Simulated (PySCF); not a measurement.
Gas-phase reaction: (CH₃)₂Si + C₂H₂ (acetylene) + 4 H = Si(CH₃)₄

Method: PySCF energies plus ideal-gas RRHO corrections (1 bar). † marks an energy on the PBE0/def2-TZVP geometry and frequencies; other levels use their own. 6-31G* has spherical d functions here. Open shells (unrestricted): H (multiplicity 2); the rest are closed-shell singlets. (CH₃)₂Si: computed as isolated molecules; such fragments, hydroxides, amides, oligomers or adducts are transient or little studied in the gas.

ωB97M-V/def2-TZVP† gives ΔH°(298 K) = -1462 kJ.

Problem. What do HF/6-31G*, ωB97X-V/def2-TZVP†, BLYP/def2-TZVP† give?

Solution. HF/6-31G*: -1227 kJ; ωB97X-V/def2-TZVP†: -1483 kJ; BLYP/def2-TZVP†: -1381 kJ. For scale, ΔH°(298 K) is -1462 kJ at this level, -1483 kJ at ωB97X-V/def2-TZVP†, and runs from -1591 to -1222 kJ over the 18 levels computed.
